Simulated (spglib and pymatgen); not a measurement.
This cell was written in a non-standard basis with a shifted origin.

```
Ba2ErRuO6
1.0
   -0.12129     5.03257    -3.16542
   -7.97607    -3.96670     5.17027
    4.78851     3.52174    -0.16999
Ba Er O Ru
2 1 6 1
Direct
  0.62947   0.98414   0.84387
  0.12947   0.48414   0.84387
  0.87947   0.73414   0.84387
  0.14312   0.99779   0.84387
  0.61582   0.47049   0.31657
  0.61582   0.99779   0.37117
  0.14312   0.99779   0.37117
  0.14312   0.47049   0.31657
  0.61582   0.47049   0.84387
  0.37947   0.23414   0.84387
```

Q: What is the symmetry of this crystal? Give space group, standard cell and sites.

A: Cubic, point group m-3m, Pearson symbol cF40; the primitive cell holds 10 atoms. Sites, in one of the equivalent choices of origin:

Space group Fm-3m (No. 225); a = 8.410 Å, b = 8.410 Å, c = 8.410 Å, α = 90.00°, β = 90.00°, γ = 90.00°

```tsv
atom	site	symmetry	x	y	z
Ba	8c	-43m	0.2500	0.2500	0.2500
Er	4b	m-3m	0.5000	0.5000	0.5000
Ru	4a	m-3m	0.0000	0.0000	0.0000
O	24e	4m.m	0.0000	0.0000	0.2363
```

Coordinates from mp-6621 of the Materials Project (computed, not measured). Analysis: spglib and pymatgen, 0.01 Å.
